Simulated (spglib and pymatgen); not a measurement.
```cif
data_Dy2P4Pt16
_chemical_formula_sum 'Dy2 P4 Pt16'
_space_group_name_H-M_alt 'C2/m'
_space_group_IT_number 12
_space_group_name_Hall '-C 2y'
_cell_length_a 11.91506
_cell_length_b 4.01283
_cell_length_c 9.38008
_cell_angle_alpha 90.000
_cell_angle_beta 127.263
_cell_angle_gamma 90.000
loop_
_space_group_symop_operation_xyz
  'x, y, z'
  '-x, -y, -z'
  '-x, y, -z'
  'x, -y, z'
  'x+1/2, y+1/2, z'
  '-x+1/2, -y+1/2, -z'
  '-x+1/2, y+1/2, -z'
  'x+1/2, -y+1/2, z'
loop_
_atom_site_label
_atom_site_type_symbol
_atom_site_symmetry_multiplicity
_atom_site_Wyckoff_symbol
_atom_site_fract_x
_atom_site_fract_y
_atom_site_fract_z
_atom_site_occupancy
Dy1 Dy 2 d 0.00000 0.50000 0.50000 1
P1 P 4 i 0.05787 0.00000 0.29018 1
Pt1 Pt 4 i 0.21931 0.00000 0.58375 1
Pt2 Pt 4 i 0.32279 0.50000 0.15485 1
Pt3 Pt 4 i 0.16636 0.00000 0.15290 1
Pt4 Pt 4 i 0.47658 0.00000 0.13093 1
```

Problem. What layers does a cut along (010) meet, and what is the surface unit cell?

Solution. Surface mesh 9.380 Å × 9.727 Å, angle 102.9°, area 88.95 Å². The stacking repeats (up to a lateral shift) every 2.006 Å. Layers (atoms within 0.1 Å grouped), per mesh:

| layer | height (Å) | atoms | gap to next (Å) |
|---|---|---|---|
| 1 | 0.00 | Dy P2 Pt8 | 2.01 |

The structure is the DFT-relaxed one (GGA, GGA+U or r2SCAN) of Materials Project entry mp-568782. Analysis: spglib and pymatgen, 0.01 Å.
